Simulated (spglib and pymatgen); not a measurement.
## VInO4 in Cmcm

Space group Cmcm (No. 63); a = 5.762 Å, b = 8.536 Å, c = 6.650 Å, α = 90.00°, β = 90.00°, γ = 90.00°

| atom | site | symmetry | x | y | z |
|---|---|---|---|---|---|
| V | 4c | m2m | 0.0000 | 0.3605 | 0.2500 |
| In | 4a | 2/m.. | 0.0000 | 0.0000 | 0.0000 |
| O | 8f | m.. | 0.0000 | 0.2479 | 0.0443 |
| O | 8g | ..m | 0.2572 | 0.4758 | 0.2500 |

Q: List all atoms of the conventional cell.

A: 24 atoms, in fractional coordinates:

```tsv
atom	x	y	z
V	0.0000	0.3605	0.2500
V	0.0000	0.6395	0.7500
V	0.5000	0.1395	0.7500
V	0.5000	0.8605	0.2500
In	0.0000	0.0000	0.0000
In	0.0000	0.0000	0.5000
In	0.5000	0.5000	0.0000
In	0.5000	0.5000	0.5000
O	0.0000	0.2479	0.0443
O	0.0000	0.2479	0.4557
O	0.0000	0.7521	0.5443
O	0.0000	0.7521	0.9557
O	0.5000	0.2521	0.5443
O	0.5000	0.2521	0.9557
O	0.5000	0.7479	0.0443
O	0.5000	0.7479	0.4557
O	0.2428	0.0242	0.7500
O	0.2428	0.9758	0.2500
O	0.2572	0.4758	0.2500
O	0.2572	0.5242	0.7500
O	0.7428	0.4758	0.2500
O	0.7428	0.5242	0.7500
O	0.7572	0.0242	0.7500
O	0.7572	0.9758	0.2500
```

Coordinates from mp-22443 of the Materials Project (computed, not measured). By spglib and pymatgen, symprec 0.01 Å.
